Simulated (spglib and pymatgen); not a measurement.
K2Mn(PS3)2: a form to analyse

The cell below is in an arbitrary setting: basis, origin, orientation and order of atoms are not standard.

```cif
data_K4Mn2P4S12
_chemical_formula_sum 'K4 Mn2 P4 S12'
_space_group_name_H-M_alt 'P 1'
_space_group_IT_number 1
_cell_length_a 8.84887
_cell_length_b 14.51539
_cell_length_c 12.33154
_cell_angle_alpha 31.837
_cell_angle_beta 90.000
_cell_angle_gamma 67.438
loop_
_space_group_symop_operation_xyz
  'x, y, z'
loop_
_atom_site_label
_atom_site_type_symbol
_atom_site_fract_x
_atom_site_fract_y
_atom_site_fract_z
_atom_site_occupancy
K1 K 0.65353 0.77832 0.41918 1
K2 K 0.09477 0.39588 0.16722 1
K3 K 0.15353 0.77832 0.28478 1
K4 K 0.59477 0.39588 0.30162 1
Mn1 Mn 0.87415 0.08710 0.29320 1
Mn2 Mn 0.37415 0.08710 0.79320 1
P1 P 0.39265 0.43797 0.90609 1
P2 P 0.85565 0.73623 0.10783 1
P3 P 0.35565 0.73623 0.68031 1
P4 P 0.89265 0.43797 0.47857 1
S1 S 0.07450 0.63770 0.67689 1
S2 S 0.19227 0.01678 0.28642 1
S3 S 0.05603 0.15742 0.64578 1
S4 S 0.65654 0.87243 0.84052 1
S5 S 0.67380 0.53650 0.90951 1
S6 S 0.59176 0.30177 0.91118 1
S7 S 0.15654 0.87243 0.67522 1
S8 S 0.17380 0.53650 0.27809 1
S9 S 0.55603 0.15742 0.29998 1
S10 S 0.09176 0.30177 0.74588 1
S11 S 0.57450 0.63770 0.30831 1
S12 S 0.69227 0.01678 0.94062 1
```

Task: Determine the space group and list the independent atoms.

Result: Monoclinic, point group 2/m, Pearson symbol mP22; the primitive cell holds 22 atoms. Sites, in one of the equivalent choices of origin:

Space group P2₁/c (No. 14); a = 6.194 Å, b = 12.332 Å, c = 8.849 Å, α = 90.00°, β = 121.97°, γ = 90.00°

```
atom  site  symmetry       x       y       z
----  ----  --------  ------  ------  ------
K       4e         1  0.3088  0.1828  0.0294
Mn      2c        -1  0.0000  0.0000  0.5000
P       4e         1  0.6491  0.4638  0.1306
S       4e         1  0.4494  0.4343  0.2490
S       4e         1  0.0703  0.0771  0.2522
S       4e         1  0.7853  0.3327  0.0677
```

The structure is the DFT-relaxed one (GGA, GGA+U or r2SCAN) of Materials Project entry mp-542638. (spglib and pymatgen; tolerance 0.01 Å.)
